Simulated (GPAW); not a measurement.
## 2H-ScBr2 monolayer: simulated STM images

What would a tunnelling microscope show on 2H-ScBr2 monolayer?

Method: GPAW, PAW setups; layer in a repeated cell with vacuum, relaxation of atoms and in-plane cell, in the first sound run; inputs show where later runs differ, in GPAW 26.7.0.

### Step 1. Starting point

The cell holds 3 atoms: 2 Br and 1 Sc. Its edges and angles: a = 3.737 Å, b = 3.737 Å, c = 17.678 Å, α = 90.0°, β = 90.0°, γ = 120.0°. Vacuum lies along c.

### Step 2. Relaxation

Forces are removed first; all later runs use this geometry.

Input file run.py:

```python
import json
import numpy as np
from ase import Atoms
from ase.filters import FrechetCellFilter
from ase.optimize import BFGS
from gpaw import GPAW, PW

slab = Atoms(
    ['Br', 'Sc', 'Br'],
    positions=[
        [-0.00000, 2.15751, 7.00000],
        [0.00000, 0.00000, 8.83912],
        [-0.00000, 2.15751, 10.67824]],
    cell=[[3.73692, 0.0, 0.0], [-1.86846, 3.23627, 0.0], [0.0, 0.0, 17.6782]],
    pbc=[True, True, True])

slab.calc = GPAW(mode=PW(600), xc='PBE', kpts={'size': (9, 9, 1), 'gamma': True},
                 occupations={'name': 'fermi-dirac', 'width': 0.05}, nbands='160%',
                 convergence={'density': 1e-05}, maxiter=200,
                 symmetry={'tolerance': 1e-3}, txt='slab.txt')
result = {}
# The in-plane cell is free; stress needs a cell that repeats along all three vectors
path = []
opt = BFGS(FrechetCellFilter(slab, mask=[1, 1, 0, 0, 0, 1]), maxstep=0.2)
opt.attach(lambda: path.append((slab.get_potential_energy(), slab.positions.tolist(), slab.get_forces().tolist())))
result['relaxed'] = bool(opt.run(fmax=0.02, steps=45))
result['path'] = path
result['cell'] = slab.cell.tolist()
print('in-plane lattice', slab.cell.cellpar().round(4)[[0, 1, 5]])
energy = slab.get_potential_energy()
fermi = slab.calc.get_fermi_level()
v = slab.calc.get_electrostatic_potential().mean((0, 1)) - fermi
n = slab.calc.get_pseudo_density().mean((0, 1))
L = slab.cell[2, 2]
z = np.arange(len(v)) * L / len(v)
low, high = slab.positions[:, 2].min(), slab.positions[:, 2].max()
below, above = np.interp([low - 4.8, high + 4.8], z, v)
slopes = [np.interp(x, z, np.gradient(v, z)) for x in (low - 4.8, high + 4.8)]
eps = np.array([[slab.calc.get_eigenvalues(k, s) for k in range(len(slab.calc.get_ibz_k_points()))]
                for s in range(slab.calc.get_number_of_spins())]) - fermi
top, bottom = eps[eps < 0].max(), eps[eps > 0].min()
dipole = slab.get_dipole_moment()[2]
print(f'energy {energy:.4f} eV, Fermi level {fermi:.4f} eV, dipole {dipole:.5f} e A')
print(f'potential 4.8 A off the faces, from the Fermi level: lower {below:.4f} eV, upper {above:.4f} eV')
print(f'slope of the potential there: lower {slopes[0]:.5f}, upper {slopes[1]:.5f} eV/A')
print(f'nearest levels on the mesh: {top:.4f} and {bottom:.4f} eV')
print('magnetic moment', round(slab.get_magnetic_moment(), 3))
result.update(energy=energy, fermi=fermi, dipole=dipole, below=below, above=above, slopes=slopes, edges=[top, bottom],
              z=z.tolist(), v=v.tolist(), n=n.tolist(), positions=slab.positions.tolist(),
              forces=slab.get_forces(apply_constraint=False).tolist(), moments=slab.get_magnetic_moments().tolist())
json.dump(result, open('result.json', 'w'))
```

Launch:

```
$ OMP_NUM_THREADS=1 OPENBLAS_NUM_THREADS=1 python run.py
```

The program printed:

```text
Step          Energy          fmax
BFGS:    0      -12.430068        0.778984
BFGS:    1      -12.451007        0.708503
BFGS:    2      -12.530395        0.171047
BFGS:    3      -12.533841        0.058589
BFGS:    4      -12.534074        0.064370
BFGS:    5      -12.534557        0.063349
BFGS:    6      -12.535051        0.042783
BFGS:    7      -12.535331        0.015072
in-plane lattice [  3.692   3.692 120.   ]
energy -12.5226 eV, Fermi level -0.4364 eV, dipole 0.00040 e A
potential 4.8 A off the faces, from the Fermi level: lower 3.9459 eV, upper 3.9442 eV
slope of the potential there: lower 0.00035, upper 0.00039 eV/A
nearest levels on the mesh: -0.0281 and 0.0206 eV
magnetic moment 0.0
```

The job ended after 3.9 min (1 thread of Arm Neoverse V1, shared host; peak memory 0.31 GiB).

Numbers from this step:

| Quantity | Value |
| --- | --- |
| dipole along the normal | 3.98e-4 e·Å |
| levels nearest the Fermi level on the mesh | -0.02813, 0.02064 eV from the Fermi level |

Table of electrostatic potential energy of an electron (without an applied field's), less the Fermi level, planar mean by z:

| z (Å) | electrostatic potential energy of an electron (without an applied field's), less the Fermi level, planar mean (eV) |
| --- | --- |
| 0.0 | 3.95 |
| 0.5 | 3.95 |
| 1.0 | 3.95 |
| 1.5 | 3.95 |
| 2.0 | 3.95 |
| 2.5 | 3.95 |
| 3.0 | 3.95 |
| 3.5 | 3.95 |
| 4.0 | 3.94 |
| 4.5 | 3.94 |
| 5.0 | 3.89 |
| 5.5 | 3.68 |
| 6.0 | 2.60 |
| 6.5 | -2.50 |
| 7.0 | -13.5 |
| 7.5 | -8.83 |
| 8.0 | -3.72 |
| 8.5 | -9.07 |
| 9.0 | -11.4 |
| 9.5 | -4.73 |
| 10.0 | -5.63 |
| 10.5 | -14.2 |
| 11.0 | -6.36 |
| 11.5 | 1.55 |
| 12.0 | 3.47 |
| 12.5 | 3.85 |
| 13.0 | 3.92 |
| 13.5 | 3.94 |
| 14.0 | 3.94 |
| 14.5 | 3.94 |
| 15.0 | 3.94 |
| 15.5 | 3.94 |
| 16.0 | 3.94 |
| 16.5 | 3.94 |
| 17.0 | 3.94 |
| 17.5 | 3.95 |

The pseudo valence density, planar mean oscillates, so the rows of the table below give means over windows of 0.5 Å about each position, cut where the curve ends. Its maxima inside the range that stand out by 2 % of the span (Å: e/Å³): 7.42: 0.373, 8.84: 0.972, 10.25: 0.373. Its minima: 8.13: 0.268, 9.55: 0.268.

The pseudo valence density, planar mean by z; means over each step:

z (Å), pseudo valence density, planar mean (e/Å³) and a bar:
```
      3.5      0.000 
      4.0      0.000 
      4.5      0.001 
      5.0      0.004 
      5.5      0.018 #
      6.0      0.087 ###
      6.5      0.259 ##########
      7.0      0.335 #############
      7.5      0.357 ##############
      8.0      0.292 ###########
      8.5      0.604 #######################
      9.0      0.781 ##############################
      9.5      0.330 #############
     10.0      0.336 #############
     10.5      0.343 #############
     11.0      0.308 ############
     11.5      0.140 #####
     12.0      0.033 #
     12.5      0.006 
     13.0      0.001 
     13.5      0.000 
     14.0      0.000
```

The relaxation lowered the energy of the cell by 0.108 eV (energies extrapolated to zero smearing; the optimiser's log prints free energies). The largest force left on a free atom is 0.015 eV/Å.

### Step 3. Plane waves, PBE

With the geometry fixed, the planar mean of the potential gives the vacuum level on each side.

This step: GPAW, PAW setups; slab in vacuum (GPAW 26.7.0).

The cell differs from the one that the last finished run ended in (c 17.678 → 17.456 Å).

Input file run.py:

```python
import json
import numpy as np
from ase import Atoms
from ase.dft.stm import STM
from gpaw import GPAW, PW

slab = Atoms(
    ['Br', 'Sc', 'Br'],
    positions=[
        [0.00000, 2.13157, 7.00000],
        [0.00000, 0.00000, 8.72778],
        [0.00000, 2.13157, 10.45555]],
    cell=[[3.69199, 0.0, 0.0], [-1.846, 3.19736, 0.0], [0.0, 0.0, 17.4556]],
    pbc=[True, True, False])

slab.calc = GPAW(mode=PW(400), xc='PBE', kpts={'size': (9, 9, 1), 'gamma': True},
                 occupations={'name': 'fermi-dirac', 'width': 0.05}, nbands='160%',
                 convergence={'density': 1e-05}, maxiter=200,
                 poissonsolver={'dipolelayer': 'xy'},
                 symmetry={'tolerance': 1e-3}, txt='slab.txt')
result = {}
energy = slab.get_potential_energy()
fermi = slab.calc.get_fermi_level()
v = slab.calc.get_electrostatic_potential().mean((0, 1)) - fermi
n = slab.calc.get_pseudo_density().mean((0, 1))
L = slab.cell[2, 2]
z = np.arange(len(v)) * L / len(v)
low, high = slab.positions[:, 2].min(), slab.positions[:, 2].max()
below, above = np.interp([low - 4.8, high + 4.8], z, v)
slopes = [np.interp(x, z, np.gradient(v, z)) for x in (low - 4.8, high + 4.8)]
eps = np.array([[slab.calc.get_eigenvalues(k, s) for k in range(len(slab.calc.get_ibz_k_points()))]
                for s in range(slab.calc.get_number_of_spins())]) - fermi
top, bottom = eps[eps < 0].max(), eps[eps > 0].min()
dipole = slab.get_dipole_moment()[2]
print(f'energy {energy:.4f} eV, Fermi level {fermi:.4f} eV, dipole {dipole:.5f} e A')
print(f'potential 4.8 A off the faces, from the Fermi level: lower {below:.4f} eV, upper {above:.4f} eV')
print(f'slope of the potential there: lower {slopes[0]:.5f}, upper {slopes[1]:.5f} eV/A')
print(f'nearest levels on the mesh: {top:.4f} and {bottom:.4f} eV')
print('magnetic moment', round(slab.get_magnetic_moment(), 3))
result.update(energy=energy, fermi=fermi, dipole=dipole, below=below, above=above, slopes=slopes, edges=[top, bottom],
              z=z.tolist(), v=v.tolist(), n=n.tolist(), positions=slab.positions.tolist(),
              forces=slab.get_forces(apply_constraint=False).tolist(), moments=slab.get_magnetic_moments().tolist())

# Images need the states of the whole zone, up to time reversal
slab.calc = slab.calc.fixed_density(symmetry={'point_group': False}, txt='states.txt', nbands='220%',
                                    convergence={'bands': 'CBM+0.8'})
stm = STM(slab)
result['stm'] = []
for bias in [-0.5, 0.5]:
    height = high + 3.0
    current = stm.get_averaged_current(bias, height)
    x, y, h = stm.scan(bias, current)
    i, f = divmod(height / L * stm.ldos.shape[2], 1)
    I = abs((1 - f) * stm.ldos[:, :, int(i)] + f * stm.ldos[:, :, int(i) + 1])
    print(f'bias {bias} V: mean current at 3.0 A {current:.4e}, corrugation {np.ptp(h):.4f} A')
    result['stm'].append(dict(bias=bias, current=current, h=(h - high).tolist(), I=I.tolist()))
json.dump(result, open('result.json', 'w'))
```

The program printed:

```text
energy -12.5090 eV, Fermi level -0.3906 eV, dipole -0.00053 e A
potential 4.8 A off the faces, from the Fermi level: lower 3.9403 eV, upper 3.9480 eV
slope of the potential there: lower -0.00002, upper 0.00002 eV/A
nearest levels on the mesh: -0.0280 and 0.0205 eV
magnetic moment 0.0
bias -0.5 V: mean current at 3.0 A 4.1264e-06, corrugation 0.1713 A
bias 0.5 V: mean current at 3.0 A 1.6742e-05, corrugation 0.4420 A
```

It took 76 s on 1 thread; peak memory 0.31 GiB.

Numbers from this step:

```yaml
dipole_along_the_normal: -5.35e-4 e·Å
levels_nearest_the_fermi_level_on_the_mesh: -0.02805, 0.02046 eV from the Fermi level
upper_work_function: 3.948 eV
lower_work_function: 3.940 eV
corrugation_minus_0p5: 0.1713 Å
corrugation_0p5: 0.4420 Å
```

Electrostatic potential energy of an electron (without an applied field's), less the Fermi level, planar mean against z:

| z (Å) | electrostatic potential energy of an electron (without an applied field's), less the Fermi level, planar mean (eV) |
| --- | --- |
| 0 | 3.94 |
| 1 | 3.94 |
| 2 | 3.94 |
| 3 | 3.94 |
| 4 | 3.94 |
| 5 | 3.86 |
| 6 | 1.99 |
| 7 | -14.4 |
| 8 | -4.20 |
| 9 | -10.0 |
| 10 | -7.52 |
| 11 | -3.80 |
| 12 | 3.61 |
| 13 | 3.93 |
| 14 | 3.95 |
| 15 | 3.95 |
| 16 | 3.95 |
| 17 | 3.95 |

The pseudo valence density, planar mean oscillates, so the rows of the table below give means over windows of 1 Å about each position, cut where the curve ends. Its maxima inside the range that stand out by 2 % of the span (Å: e/Å³): 7.3: 0.374, 8.6: 0.918, 10.1: 0.374. Its minima: 8.0: 0.262, 9.5: 0.262.

The pseudo valence density, planar mean by z; means over each step:

z (Å), pseudo valence density, planar mean (e/Å³) and a bar:
```
        3      0.000 
        4      0.000 
        5      0.007 
        6      0.133 ######
        7      0.342 ################
        8      0.386 ##################
        9      0.628 ##############################
       10      0.331 ################
       11      0.258 ############
       12      0.031 #
       13      0.001 
       14      0.000
```

Tip height over the top atom over a1 and a2. Sample bias -0.5 V, constant current at the mean current 3.0 Å over the top atom.

Ten even steps from '_' (2.91 Å) to '@' (3.08 Å):
```
__....::==++**########**++==::....__
....::==++**##%%%%%%##**++==::......
::::==++**##%%@@@@%%##**++==::::....
::==++**##%%@@@@@@%%##**++==::::..::
--++**##%%@@@@@@@@%%##**++--::::::::
==**##%%@@@@@@@@@@%%##**==----------
++##%%@@@@@@@@@@@@%%##++==--------==
**##%%@@@@@@@@@@%%##**++==========++
**##%%%%%%%%%%%%##****++++++++++++**
**##############****++++++++++++++**
++************++++++++++++++++++++++
==++++++++++======++++++++++++++====
--========------==++++++++++++==----
::::::::::::----==++++++++++==----::
::....::::::----==++++++++==----::::
..........::----==++++++==----::....
____....::::--==++****++==--::::....
____..::::--==++******++==--::::..__
```
Columns: a1 from 0 to 0.944; rows upwards: a2 from 0 to 0.944.

Local density of states summed over the bias window over a1 and a2. Sample bias -0.5 V, constant height 3.0 Å over the top atom.

Ten even steps from '0' (3.30 × 1e-6 arbitrary) to '9' (5.31 × 1e-6 arbitrary):
```
001124456654421100
011245677765421100
112456788765421100
124567999765421111
245678998765421111
346799999764322222
457899998754322223
567898987654333334
567777776544333344
556666655444444444
445555444444444444
344444333344444333
222222223344443322
111111223344433221
111111223344332211
000011223444322110
000011234444321100
000112345554321100
```
Columns: a1 from 0 to 0.944; rows upwards: a2 from 0 to 0.944.

Tip height over the top atom over a1 and a2. Sample bias 0.5 V, constant current at the mean current 3.0 Å over the top atom.

Values in Å, 12 rows by 16 columns, each cell a mean:
```
2.77 2.82 2.88 2.95 3.01 3.05 3.08 3.09 3.09 3.07 3.04 2.99 2.92 2.86 2.80 2.77
2.84 2.89 2.97 3.03 3.08 3.11 3.12 3.12 3.12 3.10 3.06 3.00 2.93 2.86 2.82 2.81
2.92 2.99 3.06 3.10 3.14 3.16 3.16 3.16 3.14 3.10 3.06 2.99 2.92 2.87 2.85 2.87
2.98 3.05 3.10 3.13 3.16 3.17 3.17 3.16 3.13 3.09 3.03 2.97 2.91 2.88 2.89 2.92
3.03 3.08 3.11 3.14 3.17 3.17 3.15 3.13 3.09 3.05 3.00 2.94 2.91 2.90 2.93 2.97
3.05 3.08 3.11 3.14 3.15 3.14 3.12 3.09 3.05 3.01 2.96 2.92 2.91 2.92 2.95 3.00
3.04 3.07 3.09 3.10 3.10 3.08 3.06 3.03 2.99 2.95 2.92 2.90 2.90 2.92 2.96 3.00
3.00 3.03 3.04 3.05 3.04 3.02 2.99 2.97 2.94 2.91 2.89 2.89 2.90 2.92 2.95 2.97
2.93 2.94 2.94 2.94 2.93 2.92 2.92 2.91 2.91 2.90 2.90 2.90 2.90 2.91 2.91 2.92
2.86 2.86 2.86 2.87 2.87 2.88 2.90 2.91 2.92 2.92 2.92 2.92 2.91 2.89 2.88 2.87
2.78 2.78 2.80 2.83 2.86 2.90 2.93 2.96 2.98 2.98 2.97 2.94 2.91 2.87 2.84 2.81
2.74 2.76 2.81 2.86 2.91 2.96 3.00 3.02 3.03 3.02 3.00 2.96 2.91 2.86 2.82 2.77
```
Columns: a1 from 0 to 0.944; rows upwards: a2 from 0 to 0.944.

Local density of states summed over the bias window over a1 and a2. Sample bias 0.5 V, constant height 3.0 Å over the top atom.

Ten even steps from '_' (1.13 × 1e-5 arbitrary) to '@' (2.55 × 1e-5 arbitrary):
```
____..::--====++****++====--::..____
__..::--==++**######**++==--::..____
..::--==++**##%%%%##**++==--::..____
..--==++##%%@@@@@@%%##++==--........
::==++**%%@@@@@@@@%%**++==::::....::
--==**##@@@@@@@@@@##**==--::::::::::
==++##%%@@@@@@@@%%##++==--::::::::--
==**##%%@@@@@@%%##**==--::::::::::--
++**####%%%%####**++----::::::::----
==++****##****++==----::::::::::----
====++++++++====----::::....::::----
--==========----::::::......::::::--
::--------::::::::::::....::::::::::
..::::::..::::::::::::::::::::::::::
............::::::::::::::::::::....
________....::::::------::::::....__
________..::::------------::::..____
______....::--====++====--::....____
```
Columns: a1 from 0 to 0.944; rows upwards: a2 from 0 to 0.944.

The potential is flat to 1.7e-5 eV/Å where it is read, so the vacuum is wide enough.

### Step 4. A changed run

One more run, with changed settings.

run.py, as its differences from that of step 3:

```diff
@@ -3,3 +3,2 @@
 from ase import Atoms
-from ase.dft.stm import STM
 from gpaw import GPAW, PW
@@ -17,3 +16,3 @@
                  occupations={'name': 'fermi-dirac', 'width': 0.05}, nbands='160%',
-                 convergence={'density': 1e-05}, maxiter=200,
+                 convergence={'density': 1e-05}, maxiter=6,
                  poissonsolver={'dipolelayer': 'xy'},
@@ -42,16 +41,2 @@
               forces=slab.get_forces(apply_constraint=False).tolist(), moments=slab.get_magnetic_moments().tolist())
-
-# Images need the states of the whole zone, up to time reversal
-slab.calc = slab.calc.fixed_density(symmetry={'point_group': False}, txt='states.txt', nbands='220%',
-                                    convergence={'bands': 'CBM+0.8'})
-stm = STM(slab)
-result['stm'] = []
-for bias in [-0.5, 0.5]:
-    height = high + 3.0
-    current = stm.get_averaged_current(bias, height)
-    x, y, h = stm.scan(bias, current)
-    i, f = divmod(height / L * stm.ldos.shape[2], 1)
-    I = abs((1 - f) * stm.ldos[:, :, int(i)] + f * stm.ldos[:, :, int(i) + 1])
-    print(f'bias {bias} V: mean current at 3.0 A {current:.4e}, corrugation {np.ptp(h):.4f} A')
-    result['stm'].append(dict(bias=bias, current=current, h=(h - high).tolist(), I=I.tolist()))
 json.dump(result, open('result.json', 'w'))
```

The program printed:

```text
gpaw.KohnShamConvergenceError
```

Wall time 12 s (1 thread); peak memory 0.18 GiB.

No converged result was reached; the numbers in the log don't describe the system.

The fault put into the input: too few SCF iterations (maxiter = 6).

### Step 5. Summary of results

```yaml
work_function_upper_and_lower_face: 3.948 and 3.940 eV
dipole_along_the_normal: -5.3e-4 e Å
corrugation_at_minus_0p5_v: 0.171 Å
corrugation_at_0p5_v: 0.442 Å
```

What this shows: The corrugation at constant current is largest at 0.5 V, where the tip height varies by 0.44 Å over the cell. Negative sample bias images filled states, positive bias empty ones. The images are of Tersoff-Hamann type: an s-wave tip, no tip-sample forces, heights closer than in a microscope. The small printed dipole stands for a step of 8.2 meV from the lower to the upper face, and the probes find 7.7 meV; values this small are near the numerical noise of both. The cell holds an odd number of electrons, so without spin polarisation it must come out metallic and without a moment, whatever its true state. The layer's cell and atoms come from the relaxation; spin-orbit coupling and temperature are left out.

[Logs are printed without paths, hosts, clocks, repeated set-up lines and the standing remarks that a program may print on its own settings, such as how far it seeks lower states.]

[Hosts, paths, dates, database ids (printed as entryN), source tags and the programs' standing remarks are cut or masked in the printed files.]
